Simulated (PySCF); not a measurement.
Gas-phase reaction: 6 CHF + F₂ ⇌ 4 CF₂ + 2 CH₃

Energies from PySCF, thermal terms from the rigid-rotor harmonic-oscillator model, ideal gas at 1 bar. † marks an energy on the PBE0/def2-TZVP geometry and frequencies; other levels use their own. MP2 freezes the core. Open shells (unrestricted): CH₃ (multiplicity 2); the rest are closed-shell singlets. B3LYP is the form with VWN-RPA correlation. CHF: computed as isolated molecules; such fragments, hydroxides, amides, oligomers or adducts are transient or little studied in the gas. MP2 isn't extrapolated to the basis-set limit; its ΔH°(298 K) is -1477.4 kJ in def2-SVP and -1454.2 kJ in def2-TZVPP. The harmonic model lacks anharmonicity and excited electronic states, which grow with temperature; levels with a mode under 35 cm⁻¹ are left out.

| level | ΔE electronic, kJ | ΔH°(298 K), kJ | ΔS°(298 K), J/K | ΔG°(2500 K), kJ |
|---|---|---|---|---|
| B3LYP/def2-TZVP† | -1397 | -1375 | -189 | -923 |
| BLYP/def2-TZVP† | -1357 | -1335 | -189 | -883 |
| MP2/def2-TZVPP† | -1476 | -1454 | -189 | -1002 |
| PBE/def2-TZVP† | -1434 | -1413 | -189 | -961 |
| PBE0/def2-TZVP | -1467 | -1446 | -189 | -994 |
| ωB97M-V/def2-TZVP† | -1405 | -1384 | -189 | -931 |
| ωB97X-V/def2-TZVP† | -1408 | -1386 | -189 | -934 |
ΔH° is lowest at MP2/def2-TZVPP† and highest at BLYP/def2-TZVP†. No reference value is set beside these.
